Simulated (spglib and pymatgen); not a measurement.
Space group Fd-3m, origin choice 1 (No. 227); a = b = c = 6.912 Å, α = β = γ = 90.00°

| atom | site | symmetry | x | y | z |
|---|---|---|---|---|---|
| Zr | 8b | -43m | 0.5000 | 0.5000 | 0.5000 |
| Ni | 16c | .-3m | 0.1250 | 0.1250 | 0.1250 |

The cell is strained by +3 % along [111]; perpendicular directions and fractional coordinates are kept.

Q: What space group results, and how do the sites split?

A: Trigonal, point group -3m (order 12, from 48), Pearson symbol hR6. Geometry alone; nothing is said of energy. Sites in one of the equivalent settings:

Space group R-3m, hexagonal axes (No. 166); a = 4.8875 Å, b = 4.8875 Å, c = 12.3310 Å, α = 90.00°, β = 90.00°, γ = 120.00°

```json
[
 {"atom": "Zr", "site": "6c", "symmetry": "3m", "x": "0.0000", "y": "0.0000", "z": "0.1250"},
 {"atom": "Ni", "site": "3b", "symmetry": "-3m", "x": "0.0000", "y": "0.0000", "z": "0.5000"},
 {"atom": "Ni", "site": "9e", "symmetry": ".2/m", "x": "0.0000", "y": "0.5000", "z": "0.0000"}
]
```

Coordinates from mp-2250 of the Materials Project (computed, not measured). (spglib and pymatgen; tolerance 0.01 Å.)
